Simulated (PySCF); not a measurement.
Gas-phase reaction: BaF + HOF → BaF2 + OH

Computed with PySCF and rigid-rotor harmonic-oscillator thermochemistry at 1 bar. 'Table' is the NASA 1993 thermochemical table (part measured, part estimated). † marks an energy on the PBE0/def2-TZVP geometry and frequencies; other levels use their own. Open shells (unrestricted): BaF (multiplicity 2), OH (multiplicity 2); the rest are closed-shell singlets. Spin-orbit splitting is ignored; it lowers the true energy and changes the entropy of OH. Ba: scalar-relativistic def2 core potential, no spin-orbit coupling. For this reaction the table lies outside the span of B3LYP, CCSD(T), M06-2X, MP2, PBE0, r2SCAN, ωB97M-V, ωB97X-V in their largest bases here; which side is off was not settled. The table's entry may be an old estimate for BaF, HOF, BaF2, OH (not checked at source).

PBE0/def2-TZVP gives ΔH°(298 K) = -362.0 kJ.

Problem. What does PBE0/def2-QZVP† give, and where does the table lie?

Solution. PBE0/def2-QZVP†: -368.3 kJ. Table: -343.9 kJ.
